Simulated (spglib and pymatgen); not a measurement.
Space group Cmc2₁ (No. 36); a = 9.760 Å, b = 5.611 Å, c = 5.199 Å, α = β = γ = 90.00°

```json
[
 {"atom": "Al", "site": "8b", "symmetry": "1", "x": "0.3283", "y": "0.3368", "z": "0.4916"},
 {"atom": "In", "site": "4a", "symmetry": "m..", "x": "0.0000", "y": "0.3219", "z": "0.4864"},
 {"atom": "N", "site": "8b", "symmetry": "1", "x": "0.1853", "y": "0.1483", "z": "0.3558"},
 {"atom": "N", "site": "4a", "symmetry": "m..", "x": "0.0000", "y": "0.7019", "z": "0.4068"}
]
```

**Question.** List the spots of the zero-order Laue zone for the beam along [111].

**Answer.** one of each Friedel pair, out to 0.94 1/Å (kinematic intensities, thin crystal, no double diffraction; above 0.5 % of the strongest):

```csv
hkl,g (1/Å),d (Å),I (%)
1 -1 0,0.206,4.864,1.8
2 -2 0,0.411,2.432,10
2 0 -2,0.436,2.294,19
1 1 -2,0.436,2.293,3.1
3 -1 -2,0.524,1.910,21
0 2 -2,0.524,1.907,31
3 -3 0,0.617,1.621,100
4 -2 -2,0.666,1.502,6.6
1 -3 2,0.667,1.500,10
5 -3 -2,0.834,1.198,5.5
2 -4 2,0.836,1.197,1.0
3 1 -4,0.847,1.180,2.2
4 0 -4,0.872,1.147,4.9
2 2 -4,0.872,1.146,2.4
5 -1 -4,0.941,1.062,1.6
1 3 -4,0.942,1.061,4.9
```

Structure: Materials Project mp-1246874, relaxed with DFT. Worked out with spglib and pymatgen to 0.01 Å.
